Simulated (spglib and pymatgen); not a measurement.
Rb3AlO3 structure problem

Consider the following.

```
Rb3AlO3
1.0
    3.63000    -5.70872     0.00000
    3.63000     5.70872     0.00000
   -1.68043     0.00000     6.57910
Rb Al O
6 2 6
Direct
  0.36974   0.36974   0.65307
  0.63026   0.63026   0.34693
  0.19831   0.80169   0.50000
  0.80169   0.19831   0.50000
  0.26780   0.73220   0.00000
  0.73220   0.26780   0.00000
  0.84393   0.84393   0.85366
  0.15607   0.15607   0.14634
  0.85313   0.60021   0.73800
  0.14687   0.39979   0.26200
  0.39979   0.14687   0.26200
  0.60021   0.85313   0.73800
  0.90096   0.90096   0.13214
  0.09904   0.09904   0.86786
```

Reduce this cell to its standard setting and name the space group.

Monoclinic, point group 2/m, Pearson symbol mS28; the primitive cell holds 14 atoms. Sites, in one of the equivalent choices of origin:

Space group C2/m (No. 12); a = 7.2600 Å, b = 11.4174 Å, c = 6.7903 Å, α = γ = 90.00°, β = 104.33°

```json
[
 {"atom": "Rb", "site": "4i", "symmetry": "m", "x": "0.1303", "y": "0.5000", "z": "0.3469"},
 {"atom": "Rb", "site": "4h", "symmetry": "2", "x": "0.5000", "y": "0.3017", "z": "0.5000"},
 {"atom": "Rb", "site": "4g", "symmetry": "2", "x": "0.0000", "y": "0.2678", "z": "0.0000"},
 {"atom": "Al", "site": "4i", "symmetry": "m", "x": "0.1561", "y": "0.0000", "z": "0.1463"},
 {"atom": "O", "site": "8j", "symmetry": "1", "x": "0.2733", "y": "0.1265", "z": "0.2620"},
 {"atom": "O", "site": "4i", "symmetry": "m", "x": "0.0990", "y": "0.0000", "z": "0.8679"}
]
```

The structure is the DFT-relaxed one (GGA, GGA+U or r2SCAN) of Materials Project entry mp-14951. Analysis: spglib and pymatgen, 0.01 Å.
